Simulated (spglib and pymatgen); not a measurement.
Space group Fm-3m (No. 225); a = b = c = 8.551 Å, α = β = γ = 90.00°

| atom | site | symmetry | x | y | z |
|---|---|---|---|---|---|
| Ba | 8c | -43m | 0.2500 | 0.2500 | 0.2500 |
| Yb | 4b | m-3m | 0.5000 | 0.5000 | 0.5000 |
| Sb | 4a | m-3m | 0.0000 | 0.0000 | 0.0000 |
| O | 24e | 4m.m | 0.0000 | 0.0000 | 0.2347 |

Decompose the zone-centre vibrations into irreducible representations and say which are IR or Raman active.

Point group m-3m, 10 atoms in the primitive cell, 30 modes. Γ = A1g + Eg + T1g + 2T2g + 5T1u + T2u. Acoustic: T1u. IR active: 4T1u. Raman active: A1g + Eg + 2T2g. Silent: T1g + T2u. (Labels as in phonopy's character tables, standard setting.)

The structure is the DFT-relaxed one (GGA, GGA+U or r2SCAN) of Materials Project entry mp-14294. By spglib and pymatgen, symprec 0.01 Å.
